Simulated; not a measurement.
Input for the program: R-wB97X-V/def2-TZVPP on H5NbO5 (SMILES [OH][Nb]([OH])([OH])([OH])[OH]). Elements past Kr take the def2 small-core potentials; no spin–orbit coupling.

Input for the program:
```yaml
crystal:
  periodic: [false, false, false]
  atoms:
    - {symbol: Nb, position_ang: [-0.17591411, 0.03366298, 0.08496420]}
    - {symbol: O, position_ang: [-0.05312339, 0.14143381, 1.97397950]}
    - {symbol: H, position_ang: [0.35754000, 0.13578796, 2.83805722]}
    - {symbol: O, position_ang: [0.05929388, -0.13236179, -1.82738825]}
    - {symbol: H, position_ang: [0.89300451, -0.29603428, -2.27633896]}
    - {symbol: O, position_ang: [1.75680292, -0.27941677, 0.03323672]}
    - {symbol: H, position_ang: [2.22119103, -0.29758958, 0.87500120]}
    - {symbol: O, position_ang: [-0.92692487, 1.78400049, -0.10909719]}
    - {symbol: H, position_ang: [-1.02435664, 2.17254838, -0.98471498]}
    - {symbol: O, position_ang: [-1.43792709, -1.40581616, 0.10557322]}
    - {symbol: H, position_ang: [-1.66968624, -1.85611503, -0.71337268]}
basis:
  gaussian:
    orbitals: def2-TZVPP
hamiltonian:
  xc: {name: wB97X-V}
scf: {lower_state_search: off}
```

It printed:

```
WARN dft: RAYON_NUM_THREADS=4 ignored (pool sized by the plan → 4); use --threads N
Functional definition: wB97X-V
these checks for a lower state are left out or cut short: stability, starts, cluster_reference, orbital_swaps, neighbouring_geometries, increment
integrals: 0.32 GiB planned
1394 factors; their error is unknown
integrals: 0.36 GiB planned
326 factors; integrals over basis functions are off by at most 7.3e-6 eV
mean field: 2.69 GiB planned
mean field evaluation 1: about -11854.4023 eV, gradient 1.1e2 eV
mean field evaluation 2: about -11824.4248 eV, gradient 1.8e2 eV
mean field evaluation 4: about -11874.0420 eV, gradient 4.4e0 eV
mean field evaluation 8: about -11874.1178 eV, gradient 3.2e-1 eV
mean field evaluation 16: about -11874.1179 eV, gradient 1.4e-4 eV
mean field -11874.11789014 eV, -436.3657838966 hartree, gradient 7.2e-6 eV, S^2 0.000000; 0 other end points of the search recorded, 0 dependent functions left out
reference -11874.11788622 eV, -436.3657837524 hartree; 29, 29 occupied and 252, 252 virtual orbitals, 1394 factors
Total energy: -11874.11788622 eV, -436.3657837524 hartree
Checks for a lower state left out: stability, starts, cluster_reference, orbital_swaps, neighbouring_geometries, increment
```

The run converged.

Cost: roughly 7 core-seconds.
